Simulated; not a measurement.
How far to go with the k-point mesh: CaPdF₆ (R3, 8 atoms in the cell)

```yaml
crystal:
  lattice:
    - [2.57822, 1.48853, 4.90647]
    - [-2.57822, 1.48853, 4.90647]
    - [0.00000, -2.97707, 4.90647]
  atoms:
    - { symbol: Ca, position: [0.50340, 0.50340, 0.50340] }
    - { symbol: Pd, position: [0.00000, 0.00000, 0.00000] }
    - { symbol: F, position: [0.38449, 0.06381, 0.78174] }
    - { symbol: F, position: [0.61551, 0.93619, 0.21826] }
    - { symbol: F, position: [0.78174, 0.38449, 0.06381] }
    - { symbol: F, position: [0.21826, 0.61551, 0.93619] }
    - { symbol: F, position: [0.06381, 0.78174, 0.38449] }
    - { symbol: F, position: [0.93619, 0.21826, 0.61551] }
```

Level of theory: PBEsol, default PAW files made with PBE (plane waves).

Base settings: basis.ecutwfc = 30.9 Ry; kpoints.mp_grid.grid = 6 6 6; hamiltonian.xc = pbesol; hamiltonian.pseudopotentials = {kind: paw} (the program's default PAW files); scf.occupations.method = fixed.

The second cell is the first with its lattice scaled by 0.98.

Only quantities that move along the ladder and can be compared are tabulated.

The count of work is k-points × plane waves × bands × iterations; it is no time. Core times come from one kind of shared machine, to one figure; runs under 30 s give none.

The starting cell comes from a database of computed structures (which also holds hypothetical and non-ambient phases and stackings), without a prior relaxation at this level. Its lattice was rescaled by up to half a per cent. One atom was moved a little off its site on purpose.

| kpoints.mp_grid.grid | energy of the compressed cell less the first (meV/atom) | gap on the mesh (eV) | count of work / last | core time / last (rough) |
|---|---|---|---|---|
| 2 2 2 | 9.72 | 2.107 | 0.0048 | – |
| 3 3 3 | 10.04 | 2.199 | 0.0073 | – |
| 4 4 4 | 9.94 | 2.106 | 0.017 | – |
| 5 5 5 | 9.94 | 2.139 | 0.028 | – |
| 6 6 6 | 9.94 | 2.106 | 0.048 | – |
| 7 7 7 | 9.95 | 2.126 | 0.073 | – |
| 8 8 8 | 9.94 | 2.106 | 0.11 | 0.2 |
| 9 9 9 | 9.97 | 2.119 | 0.15 | 0.3 |
| 10 10 10 | 9.92 | 2.106 | 0.21 | 0.3 |
| 11 11 11 | 9.95 | 2.114 | 0.27 | 0.5 |
| 12 12 12 | 9.94 | 2.106 | 0.36 | 0.4 |
| 14 14 14 | 9.95 | 2.106 | 0.56 | 0.7 |
| 15 15 15 | 9.95 | 2.111 | 0.69 | 0.9 |
| 17 17 17 | 9.95 | 2.110 | 1.0 | 1 |

Coarsest kpoints.mp_grid.grid that holds the energy of the compressed cell less the first within 0.2 meV/atom of the last step, with all finer ones: 3 3 3, at 0.0073 of the last step's count of work; the step before is off by 0.23 meV/atom.

The gap on the mesh jumps up and down from mesh to mesh; it is no smooth measure of convergence.

Keys are those of the program.
